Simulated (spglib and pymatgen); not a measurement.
Simulated powder pattern, Fe Kα, λ = 1.93735 Å (kinematic, ideal powder, no thermal factors, no anomalous dispersion; the 14 strongest lines at most, above 1 %, up to 2θ = 90°):

```csv
2θ (°),I/Imax (%)
36.56,59
43.16,100
45.18,5.0
52.66,2.8
57.81,3.3
65.81,20
70.36,38
77.70,37
89.06,8.6
```

Problem. Which structure gives this pattern?
(A) Cd(FeO2)2, Fd-3m, origin choice 1 (No. 227), a = b = c = 8.7358 Å, α = β = γ = 90.00°
(B) FeAgO2, P6₃/mmc (No. 194), a = b = 3.0270 Å, c = 12.4831 Å, α = β = 90.00°, γ = 120.00°
(C) CsFeO2, Fd-3m, origin choice 1 (No. 227), a = b = c = 8.6013 Å, α = β = γ = 90.00°
(D) FeClO, Pmmn, origin choice 1 (No. 59), a = 3.2769 Å, b = 3.8481 Å, c = 8.1780 Å, α = β = γ = 90.00°

Solution. A, Cd(FeO2)2, Fd-3m, origin choice 1 (No. 227), a = b = c = 8.7358 Å, α = β = γ = 90.00°

Other candidates: FeClO, DFT-relaxed, Materials Project mp-540828; CsFeO2, DFT-relaxed, Materials Project mp-1080749; FeAgO2, DFT-relaxed, Materials Project mp-18966.

Structure: Materials Project mp-21333, relaxed with DFT. By spglib and pymatgen, symprec 0.01 Å.
